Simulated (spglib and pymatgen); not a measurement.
Nb$_{4}$SiNi: tetragonal, a = 6.2529 Å, b = 6.2529 Å, c = 4.9694 Å, α = 90.00°, β = 90.00°, γ = 90.00°.

**Question.** Give the spacings of the planes (2 -1 3) and (-2 1 2) and the angle between them.

**Answer.** d(2 -1 3) = 1.425 Å, d(-2 1 2) = 1.857 Å, angle between normals 72.3°; both lie in the zone [-1 -2 0].

**Question.** Compute d for (312) and (1 -2 2) and their interplanar angle.

**Answer.** d(312) = 1.547 Å, d(1 -2 2) = 1.857 Å, angle between normals 57.4°; both lie in the zone [6 -4 -7].

**Question.** Give the spacings of the planes (1 0 -1) and (-1 1 0) and the angle between them.

**Answer.** d(1 0 -1) = 3.890 Å, d(-1 1 0) = 4.421 Å, angle between normals 116.1°; both lie in the zone [111].

Structure: Materials Project mp-22396, relaxed with DFT. Analysis: spglib and pymatgen, 0.01 Å.
